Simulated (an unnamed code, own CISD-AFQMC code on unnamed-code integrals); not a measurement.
Members of the series B-XY, Y = chloro; each row names its spin state. Isolated molecules, 0 K electronic values unless said otherwise. One relaxed conformer stands for each flexible species; it need not be the lowest. Strings in code marks are SMILES.

Quantity: adiabatic spin-state energy, in eV. The DFT solution of `[BH-]Cl` is unstable or spin-contaminated; the geometry comes from it. HF references are unrestricted for open shells and restricted for singlets. The restricted reference of `Cl[B-]Cl`, `S[B-]Cl` and `[BH-]Cl` is unstable towards unrestricted orbitals. AFQMC values (own CISD-AFQMC code on the unnamed code integrals) carry a statistical error of up to ±0.015 eV (one standard error) and the bias of the phaseless constraint.

Level 1: composite: frozen-core CCSD(T) with HF/aug-cc-pVQZ and the correlation energy extrapolated as X^-3 from aug-cc-pVTZ and aug-cc-pVQZ, plus phaseless AFQMC minus CCSD(T) in aug-cc-pVDZ // B3LYP-D3(BJ)/def2-TZVPD (unnamed code)
Level 2: B3LYP/aug-cc-pVTZ // B3LYP-D3(BJ)/def2-TZVPD (unnamed code)
Level 3: LDA/aug-cc-pVTZ // B3LYP-D3(BJ)/def2-TZVPD (unnamed code)
Level 4: PBE/aug-cc-pVTZ // B3LYP-D3(BJ)/def2-TZVPD (unnamed code)

```tsv
species	level 1	level 2	level 3	level 4
`Cl[B-]Cl`: multiplicity 3 minus multiplicity 1	1.22	1.10	1.08	0.98
`[BH-]Cl`: multiplicity 3 minus multiplicity 1	0.54	0.431	0.335	0.249
`S[B-]Cl`: multiplicity 3 minus multiplicity 1	1.05	0.91	0.88	0.77
```
